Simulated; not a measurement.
Input and output of a self-consistent single point for a (100) slab of SnO2 (cut from a parent of space group no. 136; 12 atoms in the cell) (unnamed code).

Method: PBE (plane waves, PAW; the unnamed code).

```xyz
12
Lattice="4.7258 0.0000 0.0000 0.0000 3.1804 0.0000 0.0000 0.0000 22.9129" Properties=species:S:1:pos:R:3 pbc="T T T"
Sn     0.0000     0.0000    10.2750
Sn     2.3629     1.5902     7.9121
O      1.4508     0.0000     7.0000
O      0.9121     1.5902     9.3629
O      3.8137     1.5902    11.1871
O      3.2750     0.0000     8.8242
Sn     0.0000     0.0000    15.0008
Sn     2.3629     1.5902    12.6379
O      1.4508     0.0000    11.7258
O      0.9121     1.5902    14.0887
O      3.8137     1.5902    15.9129
O      3.2750     0.0000    13.5500
```

Reference input (self-consistent single point, DFT, PBE, plane waves, default PAW files): basis.ecutwfc = 420 eV; kpoints.mp_grid.grid = 3 5 1; hamiltonian.xc = pbe; hamiltonian.pseudopotentials = {kind: paw} (the program's default PAW files); scf.occupations.method = fermi_dirac; scf.occupations.width = 0.01 eV. This run's input differs from it in these lines:

Input for the unnamed code:
```diff
@@ -19,3 +19,3 @@
 basis:
-  ecutwfc: 420.0
+  ecutwfc: 355.0
 kpoints:
```

Log, with long lists cut:

```
SCF iter   1: F=—  HF=-28632.530327 eV  |F-HF|=—  |Δ(HF+E_count)|=         —  Δρ=3.36e-3  dr2=1.10e-2  ethr=1.77e-3  ⟨swp⟩=8.2  Hψ=1768  notcnv=0  defer=5
all-band conjugate gradients solve this SCF's bands
preconditioner: auto → Resta (q_TF=auto, 2.235 Å⁻¹)
SCF iter   2: F=—  HF=-28632.537067 eV  |F-HF|=—  |Δ(HF+E_count)|=   6.74e-3  Δρ=1.66e-3  dr2=3.80e-3  ethr=1.06e-5  ⟨swp⟩=3.7  Hψ=898  notcnv=0  defer=48
   [... lines left out ...]
SCF iter   5: F=—  HF=-28632.539384 eV  |F-HF|=—  |Δ(HF+E_count)|=   7.53e-5  Δρ=7.42e-5  dr2=1.23e-5  ethr=4.96e-7  ⟨swp⟩=2.0  Hψ=459  notcnv=0  defer=48
SCF iter   6: F=—  HF=-28632.539862 eV  |F-HF|=—  |Δ(HF+E_count)|=   4.78e-4  Δρ=3.17e-5  dr2=2.52e-6  ethr=1.19e-8  ⟨swp⟩=3.2  Hψ=734  notcnv=0  defer=48
SCF iter   7: F=—  HF=-28632.539863 eV  |F-HF|=—  |Δ(HF+E_count)|=   2.92e-7  Δρ=1.39e-5  dr2=5.04e-7  ethr=2.43e-9  ⟨swp⟩=2.0  Hψ=522  notcnv=0  defer=48
SCF iter   8: F=-28632.539863 eV  HF=-28632.539863 eV  |F-HF|=3.29e-8  |Δ(HF+E_count)|=   4.25e-8  Δρ=3.56e-6  dr2=2.87e-8  ethr=9.62e-11  ⟨swp⟩=16.8  Hψ=2418  notcnv=0
SCF 1 converged in 8 iterations: F = -28632.539863 eV  dr2 = 2.87e-8
Free energy (F): -28632.539863 eV
Internal energy: -28632.539863 eV  (E = F + TS)
E sigma→0 (E₀):  -28632.539863 eV
Fermi energy:    0.362628 eV
--- Forces (eV/Å), atoms counted from 1 ---
  atom   1  Sn     0.33915807    -0.00000000     0.00871129
  atom   2  Sn    -2.07466232     0.00000000    -0.90980897
  atom   3  O      0.89623493    -0.00000000    -0.35733488
  atom   4  O      0.13499784    -0.00000000    -0.01740369
  atom   5  O     -0.24838207     0.00000000     0.15453124
  atom   6  O      0.95265471    -0.00000000     0.09581871
  atom   7  Sn    -2.07466232     0.00000000     0.90980897
  atom   8  Sn     0.33915807    -0.00000000    -0.00871129
  atom   9  O     -0.24838207     0.00000000    -0.15453124
   [... lines left out ...]
  atom  12  O      0.13499784    -0.00000000     0.01740369
--- Stress (GPa, compression-positive) ---
        3.867301       0.000000      -0.000000
        0.000000       2.256868       0.000000
       -0.000000       0.000000       4.237490
  P = ⅓ Tr σ = 3.4539 GPa (34.539 kbar)
  The stress holds the Pulay correction. Without it, at fixed plane waves, as pw.x and ABINIT print it: P = 1.0020 GPa
```

The run converged in 8 iterations. Against the reference run the free energy goes up by 50.8 meV/atom, the largest force hardly changes (2.266 to 2.265 eV/Å) and the gap on the mesh moves little (1.476 to 1.469 eV).

The starting cell has typed, rounded lattice constants, without a prior relaxation at this level. The slab is cut from that crystal, and its faces are unrelaxed. Its lattice was rescaled by up to half a per cent. Spin polarisation is off, though cut faces can carry moments; a gap of a slab can lie between surface states. Forces in this geometry exceed 1 eV/Å. The cutoff lies below the one recommended for these files.
